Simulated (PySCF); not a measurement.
Gas-phase reaction: 2 InI3 + 6 H ⇌ 2 InH3 + 3 I2

Computed with PySCF and rigid-rotor harmonic-oscillator thermochemistry at 1 bar. † marks an energy on the PBE0/def2-TZVP geometry and frequencies; other levels use their own. Open shells (unrestricted): H (multiplicity 2); the rest are closed-shell singlets. I, In: scalar-relativistic def2 core potential, no spin-orbit coupling. InH3: computed as isolated molecules; such fragments, hydroxides, amides, oligomers or adducts are transient or little studied in the gas. The harmonic model lacks anharmonicity and excited electronic states, which grow with temperature; levels with a mode under 35 cm⁻¹ are left out. Soft modes under 120 cm⁻¹ make the harmonic entropy rough for InI3.

```
level               ΔE electronic, kJ  ΔH°(298 K), kJ  ΔS°(298 K), J/K  ΔG°(1200 K), kJ
------------------  -----------------  --------------  ---------------  ---------------
HF/def2-TZVP†                    -206            -150             -248              198
PBE/def2-SVP                     -494            -442             -250              -94
PBE/def2-TZVP†                   -535            -479             -248             -132
PBE0/def2-QZVP†                  -515            -459             -248             -112
LDA/def2-TZVP†                   -646            -590             -248             -243
ωB97M-V/def2-TZVP†               -555            -499             -248             -152
ωB97X-V/def2-TZVP†               -544            -488             -248             -141
```
ΔH° is lowest at LDA/def2-TZVP† and highest at HF/def2-TZVP†. No reference value is set beside these.
